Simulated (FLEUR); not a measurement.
# MnZn: cost and accuracy of the functional, part 2 of 4

How far do the magnetic results of MnZn hang on the functional?

FLEUR MaX-R8.1; several functionals; all-electron FLAPW, Dirac cores, scalar-relativistic bands.

So far, largest spin moment in the muffin-tin sphere (μB): step 2 (rung 1 (LDA (VWN)), start ferro +, LDA LAPW, FLEUR) 3.10; step 3 (rung 1 (LDA (VWN)), start antiferro q=(0,1/2,1/2) +-, LDA LAPW, FLEUR) 3.24; step 4 (rung 2 (PBE), start ferro +, PBE LAPW, FLEUR) 3.23.

### 5. Set 2 (PBE), start antiferro q=(0,1/2,1/2) +-

Level of this step: PBE; all-electron FLAPW, Dirac cores, scalar-relativistic bands (FLEUR).

The k list default-1 (kpts.xml, not shown) is a Γ-centred 10×5×10 mesh.

File inp.xml:

```
<?xml version="1.0" encoding="UTF-8" standalone="no"?>
<fleurInput fleurInputVersion="0.39">
   <comment>
      MnZn
   </comment>
   <calculationSetup>
      <cutoffs Kmax="3.6" Gmax="10.8" GmaxXC="10.8" numbands="0"/>
      <scfLoop itmax="90" minDistance="0.00002" maxIterBroyd="15" imix="Anderson" alpha="0.05" precondParam="0.0" spinf="2.0" sdNocoIR="T"/>
      <coreElectrons ctail="T" frcor="F" kcrel="0" coretail_lmax="0"/>
      <xcFunctional name="pbe" relativisticCorrections="F"/>
      <magnetism jspins="2"/>
      <soc l_soc="F" theta="0.0" phi="0.0" spav="F"/>
      <expertModes spex="0" secvar="F"/>
      <geometryOptimization l_f="F" forcealpha="1.0" forcemix="BFGS" epsdisp="0.00001" epsforce="0.00001"/>
      <ldaU l_linMix="F" mixParam="0.05" spinf="1.0"/>
   </calculationSetup>
   <cell>
      <bzIntegration valenceElectrons="54.0" mode="hist" fermiSmearingEnergy="0.00183747">
         <kPointListSelection listName="default-1"/>
         <xi:include xmlns:xi="http://www.w3.org/2001/XInclude" href="kpts.xml"> </xi:include>
      </bzIntegration>
      <xi:include xmlns:xi="http://www.w3.org/2001/XInclude" href="sym.xml"> </xi:include>
      <bulkLattice scale="1.0">
         <bravaisMatrix>
            <row-1>    5.8014592025219995     0.0000000000000000     0.0000000000000000</row-1>
            <row-2>    0.0000000000000000    11.6029184050439991     0.0000000000000000</row-2>
            <row-3>    0.0000000000000000     5.8014592025219995     5.8014592025219995</row-3>
         </bravaisMatrix>
      </bulkLattice>
   </cell>
   <atomSpecies>
      <species name="Manganese 3.500" element="Mn" atomicNumber="25">
         <mtSphere radius="2.45" gridPoints="811" logIncrement="0.015"/>
         <atomicCutoffs lmax="10" lnonsphr="8"/>
         <electronConfig flipSpins="F">
            <coreConfig>(1s1/2) (2s1/2) (2p1/2) (2p3/2)</coreConfig>
            <valenceConfig>(3s1/2) (3p1/2) (3p3/2) (4s1/2) (3d3/2) (3d5/2)</valenceConfig>
            <stateOccupation state="(3d3/2)" spinUp="1.25" spinDown="0.75"/>
            <stateOccupation state="(3d5/2)" spinUp="3.0" spinDown="0.0"/>
         </electronConfig>
         <energyParameters s="4" p="4" d="3" f="4"/>
         <lo type="SCLO" l="0" n="3" eDeriv="0"/>
         <lo type="SCLO" l="1" n="3" eDeriv="0"/>
      </species>
      <species name="Manganese -3.500" element="Mn" atomicNumber="25">
         <mtSphere radius="2.45" gridPoints="811" logIncrement="0.015"/>
         <atomicCutoffs lmax="10" lnonsphr="8"/>
         <electronConfig flipSpins="F">
            <coreConfig>(1s1/2) (2s1/2) (2p1/2) (2p3/2)</coreConfig>
            <valenceConfig>(3s1/2) (3p1/2) (3p3/2) (4s1/2) (3d3/2) (3d5/2)</valenceConfig>
            <stateOccupation state="(3d3/2)" spinUp="0.75" spinDown="1.25"/>
            <stateOccupation state="(3d5/2)" spinUp="0.0" spinDown="3.0"/>
         </electronConfig>
         <energyParameters s="4" p="4" d="3" f="4"/>
         <lo type="SCLO" l="0" n="3" eDeriv="0"/>
         <lo type="SCLO" l="1" n="3" eDeriv="0"/>
      </species>
      <species name="Zinc (Zn)" element="Zn" atomicNumber="30">
         <mtSphere radius="2.45" gridPoints="811" logIncrement="0.015"/>
         <atomicCutoffs lmax="10" lnonsphr="8"/>
         <electronConfig flipSpins="F">
            <coreConfig>(1s1/2) (2s1/2) (2p1/2) (2p3/2) (3s1/2) (3p1/2) (3p3/2)</coreConfig>
            <valenceConfig>(4s1/2) (3d3/2) (3d5/2)</valenceConfig>
         </electronConfig>
         <energyParameters s="4" p="4" d="3" f="4"/>
      </species>
   </atomSpecies>
   <atomGroups>
      <atomGroup species="Manganese 3.500">
         <relPos label="                   1">.0000000000 .0000000000 .0000000000</relPos>
         <force calculate="T" relaxXYZ="TTT"/>
      </atomGroup>
      <atomGroup species="Manganese -3.500">
         <relPos label="                   2">.0000000000 1.000/2.000 .0000000000</relPos>
         <force calculate="T" relaxXYZ="TTT"/>
      </atomGroup>
      <atomGroup species="Zinc (Zn)">
         <relPos label="                   3">1.000/2.000 .0000000000 1.000/2.000</relPos>
         <relPos label="                   4">1.000/2.000 1.000/2.000 1.000/2.000</relPos>
         <force calculate="T" relaxXYZ="TTT"/>
      </atomGroup>
   </atomGroups>
   <output dos="F" band="F" slice="F">
      <bandDOS minEnergy="-.5*Htr" maxEnergy="0.5*Htr" sigma="0.015" storeEVData="T"/>
      <plotting iplot="0" polar="F">
         <plot TwoD="T" vec1="  1.0  0.0  0.0" vec2="  0.0  1.0  0.0" vec3="  0.0  0.0  1.0" zero="  0.0  0.0  0.0" file="plot"/>
      </plotting>
      <moessbauerParams electricFieldGradient="F" isomerShift="F" coreHyperfine="F" valenceHyperfine="F"/>
   </output>
</fleurInput>
```

File crystal.txt:

```
MnZn
&input film=F cartesian=F /
3.07000000000  0.00000000000  0.00000000000
0.00000000000  6.14000000000  0.00000000000
0.00000000000  3.07000000000  3.07000000000
1.8897261246
1.0 1.0 1.0

4
25 0.00000000000  0.00000000000  0.00000000000 : 3.500
25 0.00000000000  0.50000000000  0.00000000000 : -3.500
30 0.50000000000  0.00000000000  0.50000000000
30 0.50000000000  0.50000000000  0.50000000000

&kpt div1=10 div2=5 div3=10 gamma=T /
```

On the command line:

```
$ OMP_NUM_THREADS=1 inpgen -f crystal.txt > inpgen.log  # inp.xml is then edited as shown
$ OMP_NUM_THREADS=1 mpirun -n 4 fleur_MPI > fleur.log
```

What it wrote:

```text
[banner, memory and clock lines left out]
Welcome to FLEUR        (www.flapw.de)
      MaX-Release 8.1          (www.max-centre.eu)

 ========== k-point set info ==========
 Selected k-point list: default-1
 k-point list type: mesh
 10 x 5 x 10
 Number of k points: 108

 [... set-up left out ...]
 Iteration:     1   Distance:      15.52169992 me/bohr^3
 Iteration:     2   Distance:      11.16132169 me/bohr^3
 Iteration:     3   Distance:       5.24949856 me/bohr^3
 Iteration:     4   Distance:       4.53363187 me/bohr^3
 Iteration:     5   Distance:       2.93021201 me/bohr^3
[...]
<sumOfEigenvalues value="    -3400.7681208190">
               <coreElectrons value="-3376.0194239026"/>
               <valenceElectrons value="-24.7486969164"/>
            </sumOfEigenvalues>
         [... left out ...]
            <freeEnergy value="-5909.5335595130"/>
            <extrapolationTo0K value="-5909.5329790054"/>
         </totalEnergy>
         <densityConvergence units="me/bohr^3">
            <chargeDensity spin="1" distance="0.0000084434"/>
            <chargeDensity spin="2" distance="0.0000084212"/>
            <overallChargeDensity distance="0.0000071366"/>
            <spinDensity distance="0.0000152801"/>
         </densityConvergence>
      </iteration>
```

It took 68 s on 4 MPI ranks of Intel Xeon 6975P-C (Granite Rapids), shared host; peak memory 0.43 GiB; 4.5 min of CPU time.

Numbers from this step:

- free energy: -160806.6002 eV
- program's band gap on this mesh (in a metal only a level spacing): 0.01000 eV
- magnetization: 0 μB
- final state: antiferromagnetic
- largest moment: 3.418 μB

This start lies +168.7 meV a seeded atom from the first, a change of -17.0 meV since set 1; its largest moment is 3.42 μB.

### 6. Set 3 (PBEsol), start ferro +

The k list default-1 (kpts.xml, not shown) is a Γ-centred 10×10×10 mesh.

inp.xml: that of step 5 with these lines changed.

```diff
@@ -9,3 +9,3 @@
       <coreElectrons ctail="T" frcor="F" kcrel="0" coretail_lmax="0"/>
-      <xcFunctional name="pbe" relativisticCorrections="F"/>
+      <xcFunctional name="PBEs" relativisticCorrections="F"/>
       <magnetism jspins="2"/>
@@ -17,3 +17,3 @@
    <cell>
-      <bzIntegration valenceElectrons="54.0" mode="hist" fermiSmearingEnergy="0.00183747">
+      <bzIntegration valenceElectrons="27.0" mode="hist" fermiSmearingEnergy="0.00183747">
          <kPointListSelection listName="default-1"/>
@@ -25,4 +25,4 @@
             <row-1>    5.8014592025219995     0.0000000000000000     0.0000000000000000</row-1>
-            <row-2>    0.0000000000000000    11.6029184050439991     0.0000000000000000</row-2>
-            <row-3>    0.0000000000000000     5.8014592025219995     5.8014592025219995</row-3>
+            <row-2>    0.0000000000000000     5.8014592025219995     0.0000000000000000</row-2>
+            <row-3>    0.0000000000000000     0.0000000000000000     5.8014592025219995</row-3>
          </bravaisMatrix>
@@ -39,15 +39,2 @@
             <stateOccupation state="(3d5/2)" spinUp="3.0" spinDown="0.0"/>
-         </electronConfig>
-         <energyParameters s="4" p="4" d="3" f="4"/>
-         <lo type="SCLO" l="0" n="3" eDeriv="0"/>
-         <lo type="SCLO" l="1" n="3" eDeriv="0"/>
-      </species>
-      <species name="Manganese -3.500" element="Mn" atomicNumber="25">
-         <mtSphere radius="2.45" gridPoints="811" logIncrement="0.015"/>
-         <atomicCutoffs lmax="10" lnonsphr="8"/>
-         <electronConfig flipSpins="F">
-            <coreConfig>(1s1/2) (2s1/2) (2p1/2) (2p3/2)</coreConfig>
-            <valenceConfig>(3s1/2) (3p1/2) (3p3/2) (4s1/2) (3d3/2) (3d5/2)</valenceConfig>
-            <stateOccupation state="(3d3/2)" spinUp="0.75" spinDown="1.25"/>
-            <stateOccupation state="(3d5/2)" spinUp="0.0" spinDown="3.0"/>
          </electronConfig>
@@ -72,9 +59,4 @@
       </atomGroup>
-      <atomGroup species="Manganese -3.500">
-         <relPos label="                   2">.0000000000 1.000/2.000 .0000000000</relPos>
-         <force calculate="T" relaxXYZ="TTT"/>
-      </atomGroup>
       <atomGroup species="Zinc (Zn)">
-         <relPos label="                   3">1.000/2.000 .0000000000 1.000/2.000</relPos>
-         <relPos label="                   4">1.000/2.000 1.000/2.000 1.000/2.000</relPos>
+         <relPos label="                   2">1.000/2.000 1.000/2.000 1.000/2.000</relPos>
          <force calculate="T" relaxXYZ="TTT"/>
```

File crystal.txt:

```
MnZn
&input film=F cartesian=F /
3.07000000000  0.00000000000  0.00000000000
0.00000000000  3.07000000000  0.00000000000
0.00000000000  0.00000000000  3.07000000000
1.8897261246
1.0 1.0 1.0

2
25 0.00000000000  0.00000000000  0.00000000000 : 3.500
30 0.50000000000  0.50000000000  0.50000000000

&kpt div1=10 div2=10 div3=10 gamma=T /
```

What it wrote:

```text
[banner, memory and clock lines left out]
Welcome to FLEUR        (www.flapw.de)
      MaX-Release 8.1          (www.max-centre.eu)

 ========== k-point set info ==========
 Selected k-point list: default-1
 k-point list type: mesh
 10 x 10 x 10
 Number of k points: 56

 [... set-up left out ...]
 Iteration:     1   Distance:      15.94252780 me/bohr^3
 Iteration:     2   Distance:      11.38031457 me/bohr^3
 Iteration:     3   Distance:       5.08574885 me/bohr^3
 Iteration:     4   Distance:       4.46863958 me/bohr^3
 Iteration:     5   Distance:       2.63353259 me/bohr^3
[...]
<sumOfEigenvalues value="    -1699.0481830563">
               <coreElectrons value="-1686.6029707264"/>
               <valenceElectrons value="-12.4452123299"/>
            </sumOfEigenvalues>
         [... left out ...]
            <freeEnergy value="-2952.2607881424"/>
            <extrapolationTo0K value="-2952.2606048706"/>
         </totalEnergy>
         <densityConvergence units="me/bohr^3">
            <chargeDensity spin="1" distance="0.0000049955"/>
            <chargeDensity spin="2" distance="0.0000057189"/>
            <overallChargeDensity distance="0.0000066473"/>
            <spinDensity distance="0.0000084342"/>
         </densityConvergence>
      </iteration>
```

Run time: 13 s. Hardware: 4 MPI ranks; peak memory 0.23 GiB; 50 s of CPU time.

This step gave:

```yaml
free_energy: -80335.1086 eV
program_s_band_gap_on_this_mesh_in_a_metal_only_a_level_spacing: 0.03356 eV
magnetization: 3.129 μB
final_state: ferromagnetic, with opposed induced moments
largest_moment: 3.213 μB
```

The largest moment moves by -0.01 μB from set 2, at 0.93 times its CPU time.

### 7. Set 3 (PBEsol), start antiferro q=(0,1/2,1/2) +-

The k list default-1 (kpts.xml, not shown) is a Γ-centred 10×5×10 mesh.

inp.xml: that of step 6 with these lines changed.

```diff
@@ -17,3 +17,3 @@
    <cell>
-      <bzIntegration valenceElectrons="27.0" mode="hist" fermiSmearingEnergy="0.00183747">
+      <bzIntegration valenceElectrons="54.0" mode="hist" fermiSmearingEnergy="0.00183747">
          <kPointListSelection listName="default-1"/>
@@ -25,4 +25,4 @@
             <row-1>    5.8014592025219995     0.0000000000000000     0.0000000000000000</row-1>
-            <row-2>    0.0000000000000000     5.8014592025219995     0.0000000000000000</row-2>
-            <row-3>    0.0000000000000000     0.0000000000000000     5.8014592025219995</row-3>
+            <row-2>    0.0000000000000000    11.6029184050439991     0.0000000000000000</row-2>
+            <row-3>    0.0000000000000000     5.8014592025219995     5.8014592025219995</row-3>
          </bravaisMatrix>
@@ -39,2 +39,15 @@
             <stateOccupation state="(3d5/2)" spinUp="3.0" spinDown="0.0"/>
+         </electronConfig>
+         <energyParameters s="4" p="4" d="3" f="4"/>
+         <lo type="SCLO" l="0" n="3" eDeriv="0"/>
+         <lo type="SCLO" l="1" n="3" eDeriv="0"/>
+      </species>
+      <species name="Manganese -3.500" element="Mn" atomicNumber="25">
+         <mtSphere radius="2.45" gridPoints="811" logIncrement="0.015"/>
+         <atomicCutoffs lmax="10" lnonsphr="8"/>
+         <electronConfig flipSpins="F">
+            <coreConfig>(1s1/2) (2s1/2) (2p1/2) (2p3/2)</coreConfig>
+            <valenceConfig>(3s1/2) (3p1/2) (3p3/2) (4s1/2) (3d3/2) (3d5/2)</valenceConfig>
+            <stateOccupation state="(3d3/2)" spinUp="0.75" spinDown="1.25"/>
+            <stateOccupation state="(3d5/2)" spinUp="0.0" spinDown="3.0"/>
          </electronConfig>
@@ -59,4 +72,9 @@
       </atomGroup>
+      <atomGroup species="Manganese -3.500">
+         <relPos label="                   2">.0000000000 1.000/2.000 .0000000000</relPos>
+         <force calculate="T" relaxXYZ="TTT"/>
+      </atomGroup>
       <atomGroup species="Zinc (Zn)">
-         <relPos label="                   2">1.000/2.000 1.000/2.000 1.000/2.000</relPos>
+         <relPos label="                   3">1.000/2.000 .0000000000 1.000/2.000</relPos>
+         <relPos label="                   4">1.000/2.000 1.000/2.000 1.000/2.000</relPos>
          <force calculate="T" relaxXYZ="TTT"/>
```

File crystal.txt:

```
MnZn
&input film=F cartesian=F /
3.07000000000  0.00000000000  0.00000000000
0.00000000000  6.14000000000  0.00000000000
0.00000000000  3.07000000000  3.07000000000
1.8897261246
1.0 1.0 1.0

4
25 0.00000000000  0.00000000000  0.00000000000 : 3.500
25 0.00000000000  0.50000000000  0.00000000000 : -3.500
30 0.50000000000  0.00000000000  0.50000000000
30 0.50000000000  0.50000000000  0.50000000000

&kpt div1=10 div2=5 div3=10 gamma=T /
```

What it wrote:

```text
[banner, memory and clock lines left out]
Welcome to FLEUR        (www.flapw.de)
      MaX-Release 8.1          (www.max-centre.eu)

 ========== k-point set info ==========
 Selected k-point list: default-1
 k-point list type: mesh
 10 x 5 x 10
 Number of k points: 108

 [... set-up left out ...]
 Iteration:     1   Distance:      15.69139412 me/bohr^3
 Iteration:     2   Distance:      11.33174724 me/bohr^3
 Iteration:     3   Distance:       5.23185907 me/bohr^3
 Iteration:     4   Distance:       4.63623216 me/bohr^3
 Iteration:     5   Distance:       2.85269076 me/bohr^3
[...]
<sumOfEigenvalues value="    -3398.1118702921">
               <coreElectrons value="-3373.1836834272"/>
               <valenceElectrons value="-24.9281868649"/>
            </sumOfEigenvalues>
         [... left out ...]
            <freeEnergy value="-5904.5091254665"/>
            <extrapolationTo0K value="-5904.5085157421"/>
         </totalEnergy>
         <densityConvergence units="me/bohr^3">
            <chargeDensity spin="1" distance="0.0000116978"/>
            <chargeDensity spin="2" distance="0.0000116980"/>
            <overallChargeDensity distance="0.0000160679"/>
            <spinDensity distance="0.0000170055"/>
         </densityConvergence>
      </iteration>
```

The job ended after 63 s (4 MPI ranks; peak memory 0.43 GiB; 4.2 min of CPU time).

Numbers from this step:

```
free energy                                                       : -160669.8784 eV
program's band gap on this mesh (in a metal only a level spacing) : 0.01222 eV
magnetization                                                     : 0 μB
final state                                                       : antiferromagnetic
largest moment                                                    : 3.399 μB
```

This start lies +169.4 meV a seeded atom from the first, a change of +0.7 meV since set 2; its largest moment is 3.40 μB.

### 8. Set 4 (revPBE), start ferro +

The k list default-1 (kpts.xml, not shown) is a Γ-centred 10×10×10 mesh.

inp.xml: that of step 7 with these lines changed.

```diff
@@ -9,3 +9,3 @@
       <coreElectrons ctail="T" frcor="F" kcrel="0" coretail_lmax="0"/>
-      <xcFunctional name="PBEs" relativisticCorrections="F"/>
+      <xcFunctional name="rpbe" relativisticCorrections="F"/>
       <magnetism jspins="2"/>
@@ -17,3 +17,3 @@
    <cell>
-      <bzIntegration valenceElectrons="54.0" mode="hist" fermiSmearingEnergy="0.00183747">
+      <bzIntegration valenceElectrons="27.0" mode="hist" fermiSmearingEnergy="0.00183747">
          <kPointListSelection listName="default-1"/>
@@ -25,4 +25,4 @@
             <row-1>    5.8014592025219995     0.0000000000000000     0.0000000000000000</row-1>
-            <row-2>    0.0000000000000000    11.6029184050439991     0.0000000000000000</row-2>
-            <row-3>    0.0000000000000000     5.8014592025219995     5.8014592025219995</row-3>
+            <row-2>    0.0000000000000000     5.8014592025219995     0.0000000000000000</row-2>
+            <row-3>    0.0000000000000000     0.0000000000000000     5.8014592025219995</row-3>
          </bravaisMatrix>
@@ -39,15 +39,2 @@
             <stateOccupation state="(3d5/2)" spinUp="3.0" spinDown="0.0"/>
-         </electronConfig>
-         <energyParameters s="4" p="4" d="3" f="4"/>
-         <lo type="SCLO" l="0" n="3" eDeriv="0"/>
-         <lo type="SCLO" l="1" n="3" eDeriv="0"/>
-      </species>
-      <species name="Manganese -3.500" element="Mn" atomicNumber="25">
-         <mtSphere radius="2.45" gridPoints="811" logIncrement="0.015"/>
-         <atomicCutoffs lmax="10" lnonsphr="8"/>
-         <electronConfig flipSpins="F">
-            <coreConfig>(1s1/2) (2s1/2) (2p1/2) (2p3/2)</coreConfig>
-            <valenceConfig>(3s1/2) (3p1/2) (3p3/2) (4s1/2) (3d3/2) (3d5/2)</valenceConfig>
-            <stateOccupation state="(3d3/2)" spinUp="0.75" spinDown="1.25"/>
-            <stateOccupation state="(3d5/2)" spinUp="0.0" spinDown="3.0"/>
          </electronConfig>
@@ -72,9 +59,4 @@
       </atomGroup>
-      <atomGroup species="Manganese -3.500">
-         <relPos label="                   2">.0000000000 1.000/2.000 .0000000000</relPos>
-         <force calculate="T" relaxXYZ="TTT"/>
-      </atomGroup>
       <atomGroup species="Zinc (Zn)">
-         <relPos label="                   3">1.000/2.000 .0000000000 1.000/2.000</relPos>
-         <relPos label="                   4">1.000/2.000 1.000/2.000 1.000/2.000</relPos>
+         <relPos label="                   2">1.000/2.000 1.000/2.000 1.000/2.000</relPos>
          <force calculate="T" relaxXYZ="TTT"/>
```

File crystal.txt:

```
MnZn
&input film=F cartesian=F /
3.07000000000  0.00000000000  0.00000000000
0.00000000000  3.07000000000  0.00000000000
0.00000000000  0.00000000000  3.07000000000
1.8897261246
1.0 1.0 1.0

2
25 0.00000000000  0.00000000000  0.00000000000 : 3.500
30 0.50000000000  0.50000000000  0.50000000000

&kpt div1=10 div2=10 div3=10 gamma=T /
```

What it wrote:

```text
[banner, memory and clock lines left out]
Welcome to FLEUR        (www.flapw.de)
      MaX-Release 8.1          (www.max-centre.eu)

 ========== k-point set info ==========
 Selected k-point list: default-1
 k-point list type: mesh
 10 x 10 x 10
 Number of k points: 56

 [... set-up left out ...]
 Iteration:     1   Distance:      15.68207093 me/bohr^3
 Iteration:     2   Distance:      11.18418349 me/bohr^3
 Iteration:     3   Distance:       5.11265997 me/bohr^3
 Iteration:     4   Distance:       4.57327048 me/bohr^3
 Iteration:     5   Distance:       2.84747191 me/bohr^3
[...]
<sumOfEigenvalues value="    -1700.3186886293">
               <coreElectrons value="-1688.0408294994"/>
               <valenceElectrons value="-12.2778591298"/>
            </sumOfEigenvalues>
         [... left out ...]
            <freeEnergy value="-2955.0396536124"/>
            <extrapolationTo0K value="-2955.0394387085"/>
         </totalEnergy>
         <densityConvergence units="me/bohr^3">
            <chargeDensity spin="1" distance="0.0000059443"/>
            <chargeDensity spin="2" distance="0.0000078088"/>
            <overallChargeDensity distance="0.0000053111"/>
            <spinDensity distance="0.0000128226"/>
         </densityConvergence>
      </iteration>
```

It took 13 s on 4 MPI ranks; peak memory 0.26 GiB.

This step gave:

* free energy: -80410.7254 eV
* program's band gap on this mesh (in a metal only a level spacing): 0.006897 eV
* magnetization: 3.181 μB
* final state: ferromagnetic, with opposed induced moments
* largest moment: 3.291 μB

The largest moment moves by +0.08 μB from set 3, at 0.98 times its CPU time.

[end of part 2 of 4]

[Logs and program files are shortened in this print: banners, set-up blocks, solver, clock and traceback lines can be left out without a mark of their own.]

[Logs are printed without paths, hosts, clocks, repeated set-up lines and the standing remarks that a program may print on its own settings, such as how far it seeks lower states.]

[Hosts, paths, dates, database ids (printed as entryN), source tags and the programs' standing remarks are cut or masked in the printed files.]

[Where a cell is said to come from a database of computed structures, the database is the Materials Project.]
